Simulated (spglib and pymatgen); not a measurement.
# Nd₂TeO₂: one structure

A powder of Nd2TeO2 is tetragonal.

Simulated powder pattern, Cu Kα, λ = 1.54184 Å (kinematic, ideal powder, no thermal factors, no anomalous dispersion; the 18 strongest lines at most, above 1 %, up to 2θ = 90°):

```tsv
2θ (°)	I/Imax (%)
13.70	1.2
22.96	1.0
30.25	100
31.15	39
41.95	8.4
42.11	2.0
44.64	20
53.16	22
54.87	37
62.91	10
64.97	6.3
69.43	8.3
73.32	7.7
73.80	6.8
80.39	5.2
86.39	9.5
88.70	11
```

Problem. Assign Miller indices and find the cell.

Solution. Centring I, a = b = 4.060 Å, c = 12.923 Å, α = β = γ = 90.00°. Lines: 13.70° (002), 22.96° (101), 30.25° (103), 31.15° (110), 41.95° (006), 42.11° (114), 44.64° (200), 53.16° (116), 54.87° (213), 62.91° (206), 64.97° (220), 69.43° (109), 73.32° (303), 73.80° (310), 80.39° (226), 86.39° (219), 88.70° (316). The structure behind the pattern has space group I4/mmm (No. 139); the lines alone need not fix it.

Structure: Materials Project mp-5459, relaxed with DFT. Analysis: spglib and pymatgen, 0.01 Å.
